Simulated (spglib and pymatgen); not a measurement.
Mg(BH₄)₂: a form to analyse

Input:

```yaml
crystal:
  lattice:
    - [5.64911, 0.00000, 0.00000]
    - [0.00000, 5.64911, 0.00000]
    - [0.00000, 0.00000, 6.04082]
  atoms:
    - { symbol: Mg, position: [0.50000, 0.50000, 0.49970] }
    - { symbol: Mg, position: [0.00000, 0.00000, 0.99970] }
    - { symbol: B, position: [0.23940, 0.76060, 0.74410] }
    - { symbol: B, position: [0.73940, 0.73940, 0.24410] }
    - { symbol: B, position: [0.76060, 0.23940, 0.74410] }
    - { symbol: B, position: [0.26060, 0.26060, 0.24410] }
    - { symbol: H, position: [0.04026, 0.69960, 0.80301] }
    - { symbol: H, position: [0.80040, 0.54026, 0.30301] }
    - { symbol: H, position: [0.95974, 0.30040, 0.80301] }
    - { symbol: H, position: [0.19960, 0.45974, 0.30301] }
    - { symbol: H, position: [0.45974, 0.19960, 0.30301] }
    - { symbol: H, position: [0.69960, 0.04026, 0.80301] }
    - { symbol: H, position: [0.54026, 0.80040, 0.30301] }
    - { symbol: H, position: [0.30040, 0.95974, 0.80301] }
    - { symbol: H, position: [0.37964, 0.62036, 0.82345] }
    - { symbol: H, position: [0.87964, 0.87964, 0.32345] }
    - { symbol: H, position: [0.62036, 0.37964, 0.82345] }
    - { symbol: H, position: [0.12036, 0.12036, 0.32345] }
    - { symbol: H, position: [0.23349, 0.76651, 0.54389] }
    - { symbol: H, position: [0.73349, 0.73349, 0.04389] }
    - { symbol: H, position: [0.76651, 0.23349, 0.54389] }
    - { symbol: H, position: [0.26651, 0.26651, 0.04389] }
```

Problem. Determine the space group and list the independent atoms.

Solution. Tetragonal, point group 4mm, Pearson symbol tP22; the primitive cell holds 22 atoms. Sites, in one of the equivalent choices of origin:

Space group P4₂nm (No. 102); a = b = 5.649 Å, c = 6.041 Å, α = β = γ = 90.00°

| atom | site | symmetry | x | y | z |
|---|---|---|---|---|---|
| Mg | 2a | 2.mm | 0.0000 | 0.0000 | 0.9997 |
| B | 4c | ..m | 0.2606 | 0.2606 | 0.2441 |
| H | 8d | 1 | 0.1996 | 0.4597 | 0.3030 |
| H | 4c | ..m | 0.1204 | 0.1204 | 0.3234 |
| H | 4c | ..m | 0.2665 | 0.2665 | 0.0439 |

The structure is the DFT-relaxed one (GGA, GGA+U or r2SCAN) of Materials Project entry mp-1192119. Worked out with spglib and pymatgen to 0.01 Å.
